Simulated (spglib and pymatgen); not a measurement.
**NdAl3Cu: a form to analyse**

A powder of NdAl₃Cu is tetragonal.

Simulated powder pattern, Cu Kα, λ = 1.54184 Å (kinematic, ideal powder, no thermal factors, no anomalous dispersion; the 18 strongest lines at most, above 1 %, up to 2θ = 90°):

| 2θ (°) | I/Imax (%) |
|---|---|
| 16.72 | 31 |
| 22.70 | 41 |
| 29.98 | 54 |
| 33.07 | 100 |
| 34.52 | 91 |
| 42.92 | 50 |
| 46.36 | 10 |
| 48.01 | 39 |
| 49.09 | 11 |
| 55.23 | 45 |
| 60.93 | 16 |
| 62.31 | 16 |
| 66.34 | 28 |
| 70.68 | 8.7 |
| 72.38 | 9.8 |
| 73.23 | 20 |
| 86.78 | 10 |
| 88.00 | 12 |

Task: What lattice and cell parameters give these lines?

Result: Centring I, a = 4.215 Å, b = 4.215 Å, c = 10.607 Å, α = 90.00°, β = 90.00°, γ = 90.00°. Lines: 16.72° (002), 22.70° (101), 29.98° (110), 33.07° (103), 34.52° (112), 42.92° (200), 46.36° (202), 48.01° (105), 49.09° (211), 55.23° (213), 60.93° (116), 62.31° (220), 66.34° (215), 70.68° (310), 72.38° (303), 73.23° (312), 86.78° (208), 88.00° (323). The structure behind the pattern has space group I4mm (No. 107); the lines alone need not fix it.

The structure is the DFT-relaxed one (GGA, GGA+U or r2SCAN) of Materials Project entry mp-1069375. (spglib and pymatgen; tolerance 0.01 Å.)
